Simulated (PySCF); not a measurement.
Gas-phase reaction: 3 vinylsilane + c-Si3H6 = 6 CH3SiH

Computed with PySCF and rigid-rotor harmonic-oscillator thermochemistry at 1 bar. † marks an energy on the PBE0/def2-TZVP geometry and frequencies. MP2 and CCSD(T) freeze the core. All species are closed-shell singlets. B3LYP is the form with VWN-RPA correlation. c-Si3H6, CH3SiH: computed as isolated molecules; such fragments, hydroxides, amides, oligomers or adducts are transient or little studied in the gas. MP2 isn't extrapolated to the basis-set limit; its ΔH°(298 K) is 742.5 kJ in def2-SVP and 753.6 kJ in def2-TZVPP. CCSD(T) isn't extrapolated to the basis-set limit; its ΔH°(298 K) is 687.3 kJ in def2-SVP and 698.7 kJ in def2-TZVPP. The harmonic model lacks anharmonicity and excited electronic states, which grow with temperature; levels with a mode under 35 cm⁻¹ are left out. Internal rotation in vinylsilane, CH3SiH is treated as a harmonic vibration of one conformer, which makes the entropy rough.

| level | ΔE electronic, kJ | ΔH°(298 K), kJ | ΔS°(298 K), J/K | ΔG°(1600 K), kJ |
|---|---|---|---|---|
| B3LYP/def2-TZVP† | 668 | 682 | 400 | 72 |
| CCSD(T)/def2-TZVPP† | 685 | 699 | 400 | 89 |
| MP2/def2-SVP† | 729 | 742 | 400 | 133 |
| PBE/def2-TZVP† | 704 | 718 | 400 | 108 |
| PBE0/def2-SVP† | 720 | 734 | 400 | 124 |
| r2SCAN/def2-TZVP† | 784 | 798 | 400 | 188 |
| LDA/def2-TZVP† | 768 | 782 | 400 | 172 |
ΔH° is lowest at B3LYP/def2-TZVP† and highest at r2SCAN/def2-TZVP†. No reference value is set beside these.
